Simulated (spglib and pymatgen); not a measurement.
Simulated powder pattern, Co Kα, λ = 1.79026 Å (kinematic, ideal powder, no thermal factors, no anomalous dispersion; the 14 strongest lines at most, above 1 %, up to 2θ = 90°):

| 2θ (°) | I/Imax (%) |
|---|---|
| 25.74 | 8.7 |
| 30.72 | 17 |
| 31.35 | 24 |
| 35.20 | 29 |
| 39.10 | 31 |
| 39.61 | 100 |
| 48.28 | 45 |
| 58.23 | 21 |
| 58.33 | 11 |
| 63.80 | 15 |
| 65.42 | 8.4 |
| 70.68 | 15 |
| 78.93 | 18 |
| 84.19 | 24 |

Task: To which candidate does the pattern belong?
A) La2ZnSb4, P-4m2 (No. 115), a = b = 4.4301 Å, c = 10.3033 Å, α = β = γ = 90.00°
B) Nd2ZnSb4, P-4m2 (No. 115), a = b = 4.3772 Å, c = 10.1374 Å, α = β = γ = 90.00°
C) NdTlZn, P6₃/mmc (No. 194), a = b = 4.7102 Å, c = 7.7094 Å, α = β = 90.00°, γ = 120.00°
D) NdZnPd, P-62m (No. 189), a = b = 7.3955 Å, c = 3.9648 Å, α = β = 90.00°, γ = 120.00°

Result: B, Nd2ZnSb4, P-4m2 (No. 115), a = b = 4.3772 Å, c = 10.1374 Å, α = β = γ = 90.00°

Other candidates: NdTlZn, DFT-relaxed, Materials Project mp-1018821; NdZnPd, DFT-relaxed, Materials Project mp-1087517; La2ZnSb4, DFT-relaxed, Materials Project mp-1223048.

Structure: Materials Project mp-1220245, relaxed with DFT. (spglib and pymatgen; tolerance 0.01 Å.)
